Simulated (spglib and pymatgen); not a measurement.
An unreduced description of a crystal follows.

```
Ti5CuSb2
1.0
   -5.20617     5.20617    -2.56036
   -5.20617    -5.20617     7.68106
   -5.20617     5.20617     2.56036
Cu Sb Ti
2 4 10
Direct
  0.31353   0.01178   0.83833
  0.81353   0.01178   0.33833
  0.05517   0.83954   0.59669
  0.89965   0.51178   0.42445
  0.07189   0.18402   0.57997
  0.22741   0.51178   0.75221
  0.81353   0.51178   0.83833
  0.42579   0.29990   0.58623
  0.41735   0.15162   0.02263
  0.70127   0.72366   0.59043
  0.49783   0.87194   0.94215
  0.06143   0.72366   0.95059
  0.70971   0.87194   0.15403
  0.31353   0.51178   0.33833
  0.06563   0.29990   0.22607
  0.62923   0.15162   0.23451
```

### Question
Reduce this cell to its standard setting and name the space group.

### Answer
Tetragonal, point group 4/mmm, Pearson symbol tI32; the primitive cell holds 16 atoms. Sites, in one of the equivalent choices of origin:

Space group I4/mcm (No. 140); a = 10.4123 Å, b = 10.4123 Å, c = 5.1207 Å, α = 90.00°, β = 90.00°, γ = 90.00°

```tsv
atom	site	symmetry	x	y	z
Ti	16k	m..	0.2140	0.0741	0.0000
Ti	4b	-42m	0.0000	0.5000	0.2500
Cu	4a	422	0.0000	0.0000	0.2500
Sb	8h	m.2m	0.1639	0.3361	0.0000
```

The structure is the DFT-relaxed one (GGA, GGA+U or r2SCAN) of Materials Project entry mp-13020. (spglib and pymatgen; tolerance 0.01 Å.)
